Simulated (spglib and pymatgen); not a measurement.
Ho₂Fe₁₇C₃: trigonal, a = 8.6346 Å, b = 8.6346 Å, c = 12.4654 Å, α = 90.00°, β = 90.00°, γ = 120.00°.

Give the spacings of the planes (-2 1 1) and (100) and the angle between them.

d(-2 1 1) = 4.080 Å, d(100) = 7.478 Å, angle between normals 144.9°; both lie in the zone [0 1 -1].

Compute d for (-1 1 1) and (-1 1 0) and their interplanar angle.

d(-1 1 1) = 6.412 Å, d(-1 1 0) = 7.478 Å, angle between normals 31.0°; both lie in the zone [-1 -1 0].

Compute d for (-2 3 1) and (2 -1 1) and their interplanar angle.

d(-2 3 1) = 2.756 Å, d(2 -1 1) = 4.080 Å, angle between normals 122.1°; both lie in the zone [1 1 -1].

The structure is the DFT-relaxed one (GGA, GGA+U or r2SCAN) of Materials Project entry mp-1190608. (spglib and pymatgen; tolerance 0.01 Å.)
